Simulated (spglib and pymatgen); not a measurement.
SrSmAlO4 in I4mm

Space group I4mm (No. 107); a = b = 3.7179 Å, c = 12.2797 Å, α = β = γ = 90.00°

```csv
atom,site,symmetry,x,y,z
Sr,2a,4mm,0.0000,0.0000,0.6442
Sm,2a,4mm,0.0000,0.0000,0.3604
Al,2a,4mm,0.0000,0.0000,0.0028
O,2a,4mm,0.0000,0.0000,0.8396
O,2a,4mm,0.0000,0.0000,0.1669
O,4b,2mm.,0.0000,0.5000,0.4930
```

Question: Describe the stacking of atomic layers parallel to (101) and the surface mesh of an ideal cut.

Answer: Surface mesh 3.718 Å × 6.679 Å, angle 106.2°, area 23.85 Å². The stacking repeats (up to a lateral shift) every 3.558 Å. Layers (atoms within 0.1 Å grouped), per mesh:

| layer | height (Å) | atoms | formal charge | gap to next (Å) |
|---|---|---|---|---|
| 1 | 0.00 | O | -2 | 0.56 |
| 2 | 0.56 | O Al | +1 | 0.60 |
| 3 | 1.16 | O | -2 | 0.69 |
| 4 | 1.85 | Sm | +3 | 0.47 |
| 5 | 2.33 | O | -2 | 0.54 |
| 6 | 2.86 | Sr | +2 | 0.70 |

With formal charges Sr +2, Sm +3, Al +3, O -2: every repeat unit of whole layers carries a dipole, Tasker type III (polar); the ideal cut needs charge compensation.

Structure: Materials Project mp-1217962, relaxed with DFT. Worked out with spglib and pymatgen to 0.01 Å.
